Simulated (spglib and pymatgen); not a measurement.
Simulated powder pattern, Co Kα, λ = 1.79026 Å (kinematic, ideal powder, no thermal factors, no anomalous dispersion; the 14 strongest lines at most, above 1 %, up to 2θ = 90°):

```
2θ (°)  I/Imax (%)
------  ----------
20.78           24
26.59           11
34.82          8.5
40.17           12
40.90          100
42.28           18
50.07           34
54.77          8.5
55.89           12
67.56           19
73.52           11
76.38           16
87.73           26
88.65           10
```

Which structure gives this pattern?
(A) Sm5(In2Pt)2, Pbam (No. 55), a = 8.1852 Å, b = 18.4774 Å, c = 3.7241 Å, α = β = γ = 90.00°
(B) SmGePt, Pmmn, origin choice 1 (No. 59), a = 4.4201 Å, b = 14.4075 Å, c = 7.6048 Å, α = β = γ = 90.00°
(C) Sm(SiPt)2, I4/mmm (No. 139), a = b = 4.2306 Å, c = 9.9274 Å, α = β = γ = 90.00°
(D) Sm2Ge5Pt3, Ibam (No. 72), a = 10.2715 Å, b = 11.8852 Å, c = 6.3219 Å, α = β = γ = 90.00°

C, Sm(SiPt)2, I4/mmm (No. 139), a = b = 4.2306 Å, c = 9.9274 Å, α = β = γ = 90.00°

Other candidates: SmGePt, DFT-relaxed, Materials Project mp-505483; Sm5(In2Pt)2, DFT-relaxed, Materials Project mp-1209194; Sm2Ge5Pt3, DFT-relaxed, Materials Project mp-1188952.

Structure: Materials Project mp-4896, relaxed with DFT. Worked out with spglib and pymatgen to 0.01 Å.
